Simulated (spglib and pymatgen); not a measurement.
Space group Pnma (No. 62); a = 6.2612 Å, b = 3.8565 Å, c = 7.2069 Å, α = 90.00°, β = 90.00°, γ = 90.00°

```csv
atom,site,symmetry,x,y,z
Ti,4c,.m.,0.0231,0.2500,0.1800
Si,4c,.m.,0.2274,0.7500,0.3766
Ir,4c,.m.,0.1564,0.2500,0.5622
```

Q: What layers does a cut along (001) meet, and what is the surface unit cell?

A: Surface mesh 3.856 Å × 6.261 Å, angle 90.0°, area 24.15 Å². The stacking repeats (up to a lateral shift) every 7.207 Å. Layers (atoms within 0.1 Å grouped), per mesh:

| layer | height (Å) | atoms | gap to next (Å) |
|---|---|---|---|
| 1 | 0.00 | Ti | 0.41 |
| 2 | 0.41 | Si | 0.44 |
| 3 | 0.85 | Ir | 0.90 |
| 4 | 1.75 | Ir | 0.44 |
| 5 | 2.19 | Si | 0.41 |
| 6 | 2.59 | Ti | 1.01 |
| 7 | 3.60 | Ti | 0.41 |
| 8 | 4.01 | Si | 0.44 |
| 9 | 4.45 | Ir | 0.90 |
| 10 | 5.35 | Ir | 0.44 |
| 11 | 5.79 | Si | 0.41 |
| 12 | 6.20 | Ti | 1.01 |

Structure: Materials Project mp-1103248, relaxed with DFT. By spglib and pymatgen, symprec 0.01 Å.
